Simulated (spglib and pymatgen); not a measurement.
Space group P4/nmm, origin choice 1 (No. 129); a = b = 5.7149 Å, c = 4.1067 Å, α = β = γ = 90.00°

| atom | site | symmetry | x | y | z |
|---|---|---|---|---|---|
| H | 8i | .m. | 0.1478 | 0.0000 | 0.1452 |
| Br | 2c | 4mm | 0.5000 | 0.0000 | 0.4583 |
| N | 2a | -4m2 | 0.0000 | 0.0000 | 0.0000 |

Q: List the strongest reflections for Ag Kα radiation (λ = 0.560885 Å).

A: Simulated powder pattern, Ag Kα, λ = 0.560885 Å (kinematic, ideal powder, no thermal factors, no anomalous dispersion; the 30 strongest lines at most, above 1 %, up to 2θ = 30°):

| 2θ (°) | d (Å) | I/Imax (%) | hkl |
|---|---|---|---|
| 7.83 | 4.107 | 23 | (001) |
| 7.96 | 4.041 | 48 | (110) |
| 9.65 | 3.335 | 8.0 | (101) |
| 11.17 | 2.880 | 100 | (111) |
| 11.26 | 2.857 | 52 | (200) |
| 13.73 | 2.346 | 26 | (201) |
| 14.85 | 2.170 | 3.7 | (211) |
| 15.70 | 2.053 | 7.3 | (002) |
| 15.96 | 2.021 | 18 | (220) |
| 16.69 | 1.932 | 5.9 | (102) |
| 17.62 | 1.831 | 11 | (112) |
| 17.80 | 1.813 | 14 | (221) |
| 17.85 | 1.807 | 15 | (310) |
| 19.36 | 1.667 | 16 | (202) |
| 19.52 | 1.654 | 38 | (311) |
| 20.18 | 1.601 | 7.8 | (212) |
| 22.46 | 1.440 | 10 | (222) |
| 22.64 | 1.429 | 6.5 | (400) |
| 23.86 | 1.357 | 9.6 | (312) |
| 23.99 | 1.349 | 6.1 | (401) |
| 24.32 | 1.331 | 4.1 | (103) |
| 24.98 | 1.297 | 4.9 | (113) |
| 25.31 | 1.280 | 8.2 | (331) |
| 25.35 | 1.278 | 8.6 | (420) |
| 26.58 | 1.220 | 9.3 | (421) |
| 26.88 | 1.207 | 5.9 | (213) |
| 27.67 | 1.173 | 5.2 | (402) |
| 28.98 | 1.121 | 3.7 | (510) |
| 29.78 | 1.091 | 5.8 | (313) |
| 29.96 | 1.085 | 8.1 | (422) |

The structure is the DFT-relaxed one (GGA, GGA+U or r2SCAN) of Materials Project entry mp-23675. Worked out with spglib and pymatgen to 0.01 Å.
